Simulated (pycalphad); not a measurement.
## Effect of Fe content in Ti-Fe

Computed with pycalphad from the COST 507 light-alloy database (1999), at 1 atm. The data set is of 1999 and partly superseded. Amounts are mole fractions of atoms. Diffusion is slow at the low end, where real alloys seldom reach equilibrium.

Task: One of these alloys has its liquidus at 1663 °C, its solidus at 1650 °C, and holds HCP_A3 0.98, BCC_A2 0.02 at 627 °C. Which?
A) Ti-0.76Fe (at.%)
B) Ti-1.14Fe (at.%)
C) Ti-0.57Fe (at.%)
D) Ti-0.29Fe (at.%)
E) Ti-1.52Fe (at.%)

Result: D, Ti-0.29Fe (at.%). The others: Ti-0.57Fe (at.%), liquidus 1658, solidus 1633; Ti-0.76Fe (at.%), liquidus 1655, solidus 1623; Ti-1.14Fe (at.%), liquidus 1649, solidus 1602; Ti-1.52Fe (at.%), liquidus 1642, solidus 1582

BCC_A2 is bcc; HCP_A3 is hcp.
